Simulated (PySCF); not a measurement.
Delta-SCF ions had no search for a lower state. Excitations are Tamm–Dancoff values on a coarser integration grid. The basis has no diffuse functions, so Rydberg states are missing or too high.

Cartesian coordinates (Å):
```xyz
8

N      1.0927    -0.2772    -0.2708
C     -0.2403    -0.1089     0.1156
O     -1.0682    -1.2027     0.2424
C     -0.7089     1.0817     0.4341
O     -1.0743     2.1513     0.7108
H      1.7814    -0.3014     0.4668
H      1.4017     0.2529    -1.0690
H     -1.1841    -1.5958    -0.6300
```
Charge 0, multiplicity 1.

Question: Predict the S1 oscillator strength, vertical ionisation energy (Delta-SCF), T1 excitation (TDA), HOMO and total energy from PySCF 2.14.0 with PBE-D3(BJ)/def2-TZVP // PBE0-D4/def2-TZVP.

Answer: 
```yaml
S1 oscillator strength: 0.001
vertical ionisation energy (Delta-SCF): 8.36 eV
T1 excitation (TDA): 2.47 eV
HOMO: -4.88 eV
total_energy: -282.9720 Ha
```
